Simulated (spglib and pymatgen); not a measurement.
Simulated powder pattern, Cu Kα, λ = 1.54184 Å (kinematic, ideal powder, no thermal factors, no anomalous dispersion; the 14 strongest lines at most, above 1 %, up to 2θ = 90°):

| 2θ (°) | I/Imax (%) |
|---|---|
| 9.49 | 36 |
| 18.56 | 38 |
| 19.05 | 26 |
| 20.25 | 23 |
| 23.68 | 100 |
| 23.97 | 64 |
| 25.23 | 33 |
| 26.22 | 92 |
| 27.32 | 44 |
| 28.16 | 26 |
| 30.05 | 37 |
| 31.14 | 54 |
| 38.21 | 25 |
| 40.35 | 22 |

Task: Pick the candidate that matches the pattern.
A) CsPH3O3F, P2₁/c (No. 14), a = 5.7509 Å, b = 4.9694 Å, c = 18.6561 Å, α = γ = 90.00°, β = 92.94°
B) CsPH4(NO)2, P4₃2₁2 (No. 96), a = b = 5.6563 Å, c = 15.7218 Å, α = β = γ = 90.00°
C) KPH3O4F, P2₁/c (No. 14), a = 6.1161 Å, b = 11.9832 Å, c = 6.9630 Å, α = γ = 90.00°, β = 115.90°
D) Cs2MgP4H8O16, P-1 (No. 2), a = 7.0813 Å, b = 7.5292 Å, c = 8.0327 Å, α = 83.51°, β = 68.93°, γ = 87.69°

Result: A, CsPH3O3F, P2₁/c (No. 14), a = 5.7509 Å, b = 4.9694 Å, c = 18.6561 Å, α = γ = 90.00°, β = 92.94°

Other candidates: CsPH4(NO)2, DFT-relaxed, Materials Project mp-767240; Cs2MgP4H8O16, DFT-relaxed, Materials Project mp-866620; KPH3O4F, DFT-relaxed, Materials Project mp-761185.

Structure: Materials Project mp-574928, relaxed with DFT. Analysis: spglib and pymatgen, 0.01 Å.
